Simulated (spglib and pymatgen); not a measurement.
Total pair distribution g(r) of the ideal crystal, all pairs weighted alike, broadened by a Gaussian of σ = 0.08 Å:

(r (Å), g(r)): (0.7, 0.00); (0.8, 0.05); (0.9, 0.55); (1.0, 1.39); (1.1, 0.76); (1.2, 0.30); (1.3, 1.40); (1.4, 2.12); (1.5, 1.00); (1.6, 0.63); (1.7, 0.28); (1.8, 0.04); (1.9, 0.13); (2.0, 0.35); (2.1, 0.21); (2.2, 0.24); (2.3, 1.41); (2.4, 2.56); (2.5, 1.43); (2.6, 0.65); (2.7, 0.54); (2.8, 0.32); (2.9, 0.16); (3.0, 0.47); (3.1, 0.91); (3.2, 1.46); (3.3, 1.80); (3.4, 1.51); (3.5, 1.59); (3.6, 1.73); (3.7, 1.18); (3.8, 0.81); (3.9, 0.75); (4.0, 0.88); (4.1, 0.92); (4.2, 0.99); (4.3, 1.01); (4.4, 0.96); (4.5, 0.94); (4.6, 1.07); (4.7, 0.95); (4.8, 0.88); (4.9, 0.81); (5.0, 0.92); (5.1, 0.92); (5.2, 0.69); (5.3, 0.72); (5.4, 0.99); (5.5, 1.23); (5.6, 1.32); (5.7, 1.09); (5.8, 0.79); (5.9, 0.83); (6.0, 0.97)

Question: Which structure gives this pair distribution?
A) CaH4SO6, C2/c (No. 15), a = 6.4107 Å, b = 15.0855 Å, c = 5.7642 Å, α = γ = 90.00°, β = 114.23°
B) CaB2H4O6, C2/c (No. 15), a = 10.1346 Å, b = 9.7686 Å, c = 4.4276 Å, α = γ = 90.00°, β = 91.06°
C) CaBHO3, P2₁/c (No. 14), a = 3.5982 Å, b = 9.5859 Å, c = 8.1817 Å, α = γ = 90.00°, β = 111.33°
D) CaH12(ClO3)2, P321 (No. 150), a = b = 7.8841 Å, c = 4.0303 Å, α = β = 90.00°, γ = 120.00°

Answer: C, CaBHO3, P2₁/c (No. 14), a = 3.5982 Å, b = 9.5859 Å, c = 8.1817 Å, α = γ = 90.00°, β = 111.33°

Other candidates: CaB2H4O6, DFT-relaxed, Materials Project mp-696618; CaH12(ClO3)2, DFT-relaxed, Materials Project mp-23914; CaH4SO6, DFT-relaxed, Materials Project mp-23690.

The structure is the DFT-relaxed one (GGA, GGA+U or r2SCAN) of Materials Project entry mp-1192226. Worked out with spglib and pymatgen to 0.01 Å.
